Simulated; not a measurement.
One start relaxed at several levels (unnamed code in def2-SVP with def2 ECPs; PBE unrestricted, r2SCAN unrestricted, PBE0 unrestricted): Hf(Cp)2(Me)2, multiplicity 1.

```xyz
29

Hf     0.2011     0.1252     0.0924
C     -0.5576    -1.4615     2.0443
C     -1.4304    -1.5267     0.9406
C     -2.1226    -0.2644     0.8441
C     -1.6101     0.5088     1.8957
C     -0.6141    -0.2239     2.6437
H     -0.0110    -2.3101     2.4346
H     -1.7434    -2.4446     0.4411
H     -3.0092    -0.0681     0.2670
H     -1.9481     1.5248     2.1703
H     -0.1440     0.1382     3.4953
C     -0.9955    -0.6954    -2.0324
C      0.3261    -1.1838    -2.1834
C      1.1979    -0.0861    -2.3820
C      0.4307     1.1049    -2.3626
C     -0.9459     0.6988    -2.0775
H     -1.9073    -1.2329    -1.9951
H      0.5803    -2.2009    -2.2317
H      2.2414    -0.1828    -2.6197
H      0.7975     2.0820    -2.6113
H     -1.7582     1.4425    -2.1996
C      0.7452     2.1953     0.6184
H      0.8915     2.3462     1.6750
H     -0.0039     2.9092     0.2075
H      1.6884     2.4902     0.1229
C      2.1332    -0.7895     0.6090
H      2.1701    -1.8874     0.4777
H      2.4128    -0.6316     1.6598
H      2.9852    -0.3765     0.0556
```
Charge 0, spin multiplicity 1.

Bonds are judged by distance (1.2 times the sum of covalent radii, 1.32 for bridging hydrogen, 1.5 where pieces are held stiffly; atoms across a flat four-ring of two O, N, S or halogen bridges, and doubly bridged s-block atoms, are not joined).

| level | first stationary point | lowering from it (kcal/mol) | final structure | point group | C–C bonds (Å) | C–H bonds (Å) | C–Hf bonds (Å) | lowest mode (cm⁻¹) | rough cost (core-s, shared machine) |
|---|---|---|---|---|---|---|---|---|---|
| PBE | very flat minimum (lowest mode 17 cm⁻¹; its symmetry is not resolved) | 0.0 | same bonds | C2v | 1.424 to 1.431 | 1.097 to 1.113 | 2.268 to 2.579 | 17 | 7000 |
| r2SCAN | very flat minimum (lowest mode 12 cm⁻¹; its symmetry is not resolved) | 0.0 | same bonds | C2 | 1.418 to 1.425 | 1.090 to 1.106 | 2.260 to 2.567 | 12 | 10000 |
| PBE0 | very flat minimum (lowest mode 10 cm⁻¹; its symmetry is not resolved) | 0.0 | same bonds | C2 | … | … | … | 10 | 20000 |

Q: Estimate the withheld PBE0 entries.

A: 
- PBE0, C–C bonds (Å): 1.414 to 1.420
- PBE0, C–H bonds (Å): 1.089 to 1.105
- PBE0, C–Hf bonds (Å): 2.260 to 2.561

At the end point <S²> = 0.00. Spin–orbit coupling is left out, which matters for heavy atoms.
